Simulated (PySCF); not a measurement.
Gas-phase reaction: TiCl₄.H₂O + TiO₂ + 3 O = 2 HO₂ + 2 TiOCl₂

Energies from PySCF (xtb for GFN2), thermal terms from the rigid-rotor harmonic-oscillator model, ideal gas at 1 bar. S°(298 K) at PBE0/def2-TZVP differs from the NASA 1993 table for TiOCl₂ (+10 J/mol/K); whether the harmonic model or the table's entry is off was not settled. † marks an energy on the PBE0/def2-TZVP geometry and frequencies; other levels use their own. CCSD(T) freezes the core. Open shells (unrestricted): O (multiplicity 3, electronic degeneracy 9), HO₂ (multiplicity 2); the rest are closed-shell singlets. GFN2 has no spin-polarisation term. Spin-orbit splitting is ignored; it lowers the true energy and changes the entropy of O. B3LYP is the form with VWN-RPA correlation. Adducts (TiCl₄.H₂O) have no counterpoise correction, and HF, PBE, BLYP, B3LYP and PBE0 lack dispersion. TiCl₄.H₂O: computed as isolated molecules; such fragments, hydroxides, amides, oligomers or adducts are transient or little studied in the gas. CCSD(T) isn't extrapolated to the basis-set limit. The harmonic model lacks anharmonicity and excited electronic states, which grow with temperature; levels with a mode under 35 cm⁻¹ are left out. Soft modes under 120 cm⁻¹ make the harmonic entropy rough for TiCl₄.H₂O, TiOCl₂. Warning, large T1 diagnostic: TiCl₄.H₂O, TiO₂, TiOCl₂ (CCSD(T)/def2-SVP†). Warning, point group unlike the PBE0 one: TiOCl₂ (GFN2-xTB, PBE/def2-SVP).

| level | ΔE electronic, kJ | ΔH°(298 K), kJ | ΔS°(298 K), J/K | ΔG°(1000 K), kJ |
|---|---|---|---|---|
| B3LYP/def2-TZVP† | -619 | -614 | -50 | -547 |
| CCSD(T)/def2-SVP† | -508 | -504 | -50 | -437 |
| GFN2-xTB | -1443 | -1437 | -82 | -1336 |
| HF/def2-TZVP† | -142 | -137 | -50 | -70 |
| PBE/def2-SVP | -732 | -731 | -45 | -669 |
| PBE0/def2-TZVP | -616 | -612 | -50 | -545 |
| LDA/def2-TZVP† | -866 | -861 | -50 | -794 |
| ωB97M-V/def2-TZVP† | -612 | -608 | -50 | -541 |
ΔH° is lowest at GFN2-xTB and highest at HF/def2-TZVP†. No reference value is set beside these.
